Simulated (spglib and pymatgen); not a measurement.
```cif
data_Co32Ti64
_chemical_formula_sum 'Ti64 Co32'
_space_group_name_H-M_alt 'Fd-3m :1'
_space_group_IT_number 227
_space_group_name_Hall 'F 4d 2 3 -1d'
_cell_length_a 11.16617
_cell_length_b 11.16617
_cell_length_c 11.16617
_cell_angle_alpha 90.000
_cell_angle_beta 90.000
_cell_angle_gamma 90.000
loop_
_atom_site_label
_atom_site_type_symbol
_atom_site_symmetry_multiplicity
_atom_site_Wyckoff_symbol
_atom_site_fract_x
_atom_site_fract_y
_atom_site_fract_z
_atom_site_occupancy
Ti1 Ti 16 c 0.12500 0.12500 0.12500 1
Ti2 Ti 48 f 0.00000 0.00000 0.31330 1
Co1 Co 32 e 0.34256 0.34256 0.34256 1
```

Q: Decompose the zone-centre vibrations into irreducible representations and say which are IR or Raman active.

A: Point group m-3m, 24 atoms in the primitive cell, 72 modes. Γ = 2A1g + 2Eg + 3T1g + 5T2g + 3A2u + 3Eu + 7T1u + 4T2u. Acoustic: T1u. IR active: 6T1u. Raman active: 2A1g + 2Eg + 5T2g. Silent: 3T1g + 3A2u + 3Eu + 4T2u. (Labels as in phonopy's character tables, standard setting.)

Q: Which tensor components does the point group allow?

A: 
- Point group = m-3m
- Centre of inversion = yes
- Chiral (Sohncke) group = no
- Spontaneous polarisation = forbidden
- Dielectric tensor = 1 independent; non-zero ε11, ε22, ε33
- Piezoelectric tensor = all zero
- Elastic tensor = 3 independent; non-zero C11, C12, C13, C22, C23, C33, C44, C55, C66

(Cartesian frame: a along x, b in the xy plane; Voigt indices.)

Structure: Materials Project mp-1191331, relaxed with DFT. (spglib and pymatgen; tolerance 0.01 Å.)
